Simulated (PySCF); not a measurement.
Gas-phase reaction: i-Si₄H₁₀ = c-Si₃H₆ + SiH₄

Method: PySCF energies plus ideal-gas RRHO corrections (1 bar). † marks an energy on the PBE0/def2-TZVP geometry and frequencies; other levels use their own. All species are closed-shell singlets. B3LYP is the form with VWN-RPA correlation. c-Si₃H₆: computed as isolated molecules; such fragments, hydroxides, amides, oligomers or adducts are transient or little studied in the gas.

```json
[
 {"level": "B3LYP/def2-TZVP†", "ΔH°(298 K), kJ": "…"},
 {"level": "BLYP/def2-TZVP†", "ΔH°(298 K), kJ": "…"},
 {"level": "PBE/def2-TZVP†", "ΔH°(298 K), kJ": "134"},
 {"level": "PBE0/def2-SVP†", "ΔH°(298 K), kJ": "145"},
 {"level": "PBE0/def2-TZVP", "ΔH°(298 K), kJ": "141"},
 {"level": "r2SCAN/def2-TZVP†", "ΔH°(298 K), kJ": "…"},
 {"level": "LDA/def2-TZVP†", "ΔH°(298 K), kJ": "147"},
 {"level": "ωB97M-V/def2-TZVP†", "ΔH°(298 K), kJ": "…"},
 {"level": "ωB97X-V/def2-TZVP†", "ΔH°(298 K), kJ": "152"}
]
```

Problem. Complete the blanks.

Solution. 
- B3LYP/def2-TZVP†, ΔH°(298 K), kJ: 136
- BLYP/def2-TZVP†, ΔH°(298 K), kJ: 128
- r2SCAN/def2-TZVP†, ΔH°(298 K), kJ: 142
- ωB97M-V/def2-TZVP†, ΔH°(298 K), kJ: 147
